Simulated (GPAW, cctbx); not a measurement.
## By hand: from a DFT structure factor to an extinction distance in (AlSb)3(CdSe)3

(AlSb)3(CdSe)3, Pmm2 (no. 25), a = 4.3854 Å, b = 4.3975 Å, c = 18.6232 Å, α = 90.00°, β = 90.00°, γ = 90.00°.

| atom | mult. | x | y | z |
| --- | --- | --- | --- | --- |
| Sb1 | 1 | 0 | 1/2 | 0.9235 |
| Sb2 | 1 | 1/2 | 0 | 0.7563 |
| Sb3 | 1 | 0 | 1/2 | 0.5897 |
| Cd1 | 1 | 1/2 | 1/2 | 0.4958 |
| Cd2 | 1 | 0 | 0 | 0.3293 |
| Cd3 | 1 | 1/2 | 1/2 | 0.1636 |
| Se1 | 1 | 1/2 | 0 | 0.4090 |
| Se2 | 1 | 0 | 1/2 | 0.2429 |
| Se3 | 1 | 1/2 | 0 | 0.0757 |
| Al1 | 1 | 0 | 0 | 0.0048 |
| Al2 | 1 | 1/2 | 1/2 | 0.8385 |
| Al3 | 1 | 0 | 0 | 0.6709 |

The cell is a (AlSb)3(CdSe)3 superlattice along [001] of the zinc-blende type, started at the mean lattice constant and relaxed freely, with no substrate.

A DFT run (GPAW, PBE, 450 eV, 6×6×2 k-points (along the axes of the calculation cell), Fermi–Dirac width 0.1 eV) gives the static X-ray structure factor of 010 as 48.662 e for the conventional cell; superposed free atoms give 48.721 e. **Problem.** Find the Fourier component V of the crystal potential and the two-beam extinction distance at 300 kV in both cases.

### 1. Geometry

The cell volume is Ω = 359.15 Å³ and d(010) = 4.3975 Å, so g = 1/d = 0.2274 Å⁻¹.

### 2. The nuclei

Electrons feel nuclei as well as electrons, so the nuclear charges are summed with the same phases.

Phase sums Σ exp(2πi h·x), turned so that the total is real and positive: Sb +1.000, Cd +1.000, Se -1.000, Al -1.000. Then F_Z = 51 × (+1.000) + 48 × (+1.000) + 34 × (-1.000) + 13 × (-1.000) = 52.00 e. The electron term has the same sign for this reflection.

### 3. Mott–Bethe

Poisson's equation, term by term, gives V = (e/4πε₀)(F_Z − F)/(πΩg²), with e/4πε₀ = 14.3996 V Å.

The prefactor is 14.3996 × 4.3975²/(π × 359.15) = 0.24680 V per electron. Free atoms: (52.00 − 48.721) × 0.24680 = 0.809 V. Crystal: (52.00 − 48.662) × 0.24680 = 0.824 V. F changes by -0.12 % and V by +1.8 %: the same 0.06 e is measured against F_Z − F = 3.3 e in place of F = 48.7 e.

### 4. Extinction distance

In the two-beam case ξ = 1/(λU) with U = 2γm₀eV/h², that is ξ = 150.41 V Å²/(γλV).

At 300 kV, λ = 0.01969 Å and γ = 1.5871. Free atoms: ξ = 5948 Å. Crystal: ξ = 5843 Å. The thickness fringes go as sin²(πt/ξ), so the two patterns slip by a quarter of a period when t|1/ξ₁ − 1/ξ₀| = 1/4, at t ≈ 8265 nm, thicker than usual samples. Thermal motion, absorption and many-beam coupling, left out here, change a real pattern.

### 5. Answer

V(010) is 0.82 V against 0.81 V, and ξ is 5843 against 5948 Å. Limits: static atoms, two beams.

Run times and hardware (AlCdSbSe), on shared hosts:

| program | run | level | atoms | k-mesh | cutoff | hardware | wall time |
| --- | --- | --- | --- | --- | --- | --- | --- |
| GPAW | relaxation | PBE | 12 | 5×5×2 | 570 eV | 4 MPI ranks of Arm Neoverse V1 | 27 min |
| GPAW | SCF and density | PBE | 12 | 6×6×2 | 450 eV | 4 MPI ranks of Arm Neoverse V1 | 2.6 min |
| cctbx | structure factors | – | – | – | – | 1 thread of Arm Neoverse V1 | 0.34 s |

Each time is that of one step. Some steps read the files of earlier runs, which need not all be listed here.
